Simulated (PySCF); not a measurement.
Ligands exchanged one at a time, Si OCH3-C2H5. Isolated molecules, 0 K electronic values unless said otherwise. One relaxed conformer stands for each flexible species; it need not be the lowest. Strings in code marks are SMILES.

All values below come from TPSSh-D3(BJ)/def2-TZVP // B3LYP-D3(BJ)/def2-SVP (PySCF). Delta-SCF ions had no search for a lower state. Excitations are Tamm–Dancoff values on a coarser integration grid. The basis has no diffuse functions, so Rydberg states are missing or too high.

```
species                                            HOMO–LUMO gap (eV)  T1 excitation (TDA) (eV)  vertical ionisation energy (Delta-SCF) (eV)  HOMO (eV)
-------------------------------------------------  ------------------  ------------------------  -------------------------------------------  ---------
0 of 4 OCH3 replaced by C2H5 (`CO[Si](OC)(OC)OC`)                7.99                      7.31                                         9.36      -7.18
1 of 4 OCH3 replaced by C2H5                                     7.81                      7.20                                         9.19      -7.05
2 of 4 OCH3 replaced by C2H5 (`CC[Si](CC)(OC)OC`)                7.32                      6.77                                         8.74      -6.62
3 of 4 OCH3 replaced by C2H5 (`CC[Si](CC)(CC)OC`)                7.29                      6.77                                         8.75      -6.58
4 of 4 OCH3 replaced by C2H5 (`CC[Si](CC)(CC)CC`)                7.68                      7.08                                         9.02      -6.99
```
